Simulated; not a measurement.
Input for the program: R-B3LYP/def2-TZVPPD on C3H4 (SMILES C=C=C) with ghost functions, monomers drawn apart or pushed together. Files ending in .json are basis or fitting sets from the Basis Set Exchange.

Input for the program:
```yaml
crystal:
  periodic: [false, false, false]
  atoms:
    - {symbol: C, position_ang: [-0.81962786, 1.09342272, 3.84698818]}
    - {symbol: C, position_ang: [-0.06758517, 0.03715493, 3.94197483]}
    - {symbol: C, position_ang: [0.68742342, -1.01801713, 4.02225776]}
    - {symbol: H, position_ang: [-1.87453111, 1.01467457, 3.61120562]}
    - {symbol: H, position_ang: [-0.41577112, 2.08800975, 3.99637673]}
    - {symbol: H, position_ang: [0.82660010, -1.54281355, 4.96037137]}
    - {symbol: H, position_ang: [1.20273035, -1.40564986, 3.15075854]}
basis:
  gaussian:
    orbitals: def2-TZVPPD.json
    ghost_atoms:
      - {symbol: P, position_ang: [0.19085947, 0.82463469, 0.77256673]}
      - {symbol: H, position_ang: [0.84383942, 0.36110387, -0.40095444]}
      - {symbol: H, position_ang: [1.36085835, 0.73694980, 1.56700516]}
      - {symbol: H, position_ang: [-0.26349255, -0.46666634, 1.13829354]}
hamiltonian:
  xc: {name: B3LYP}
scf: {lower_state_search: off}
```

The head of its log:

```
WARN dft: RAYON_NUM_THREADS=1 ignored (pool sized by the plan → 1); use --threads N
Functional definition: B3LYP
these checks for a lower state are left out or cut short: stability, starts, cluster_reference, orbital_swaps, neighbouring_geometries, increment
integrals: 0.19 GiB planned
1225 factors; their error is unknown
mean field: 1.69 GiB planned
mean field evaluation 1: about -3168.8978 eV, gradient 5.4e1 eV
mean field evaluation 2: about -3167.4812 eV, gradient 5.6e1 eV
```

Problem. What total energy does the run end on?

Solution. -116.7102 hartree.
